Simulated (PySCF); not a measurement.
BeF, charge +1. Atoms are numbered in the order given.

```xyz
2

Be     0.0000     0.0000    -0.9123
F      0.0000     0.0000     0.4055
```
Charge +1, spin multiplicity 1.

Coordinates come from a PBE0-D3(BJ)/def2-TZVPD optimisation. The spin state was assumed, not searched.

All values below come from PBE0-D3(BJ)/def2-TZVPD run with PySCF.

No scaling factor is applied to the harmonic values.

Computed harmonic wavenumbers and intensities:
```tsv
mode	ν (cm⁻¹)	IR (km/mol)	Raman (Å⁴/amu)	depolarisation	moving atoms (share of kinetic energy)
1	1431	259.7	9.6	0.03	Be 68 %, F 32 %
```
